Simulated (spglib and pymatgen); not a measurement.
Space group P6₃mc (No. 186); a = 3.9248 Å, b = 3.9248 Å, c = 25.3096 Å, α = 90.00°, β = 90.00°, γ = 120.00°

```csv
atom,site,symmetry,x,y,z
Zn,2a,3m.,0.0000,0.0000,0.4119
In,2b,3m.,0.3333,0.6667,0.0974
In,2b,3m.,0.6667,0.3333,0.2556
S,2b,3m.,0.6667,0.3333,0.4317
S,2b,3m.,0.3333,0.6667,0.1944
S,2a,3m.,0.0000,0.0000,0.3051
S,2a,3m.,0.0000,0.0000,0.0545
```

Q: How many optical modes are there at Γ, of which symmetry, and which show in IR and Raman spectra?

A: Point group 6mm, 14 atoms in the primitive cell, 42 modes. Γ = 7A1 + 7B1 + 7E1 + 7E2. Acoustic: A1 + E1. IR active: 6A1 + 6E1. Raman active: 6A1 + 6E1 + 7E2. Silent: 7B1. (Labels as in phonopy's character tables, standard setting.)

Coordinates from mp-560262 of the Materials Project (computed, not measured). By spglib and pymatgen, symprec 0.01 Å.
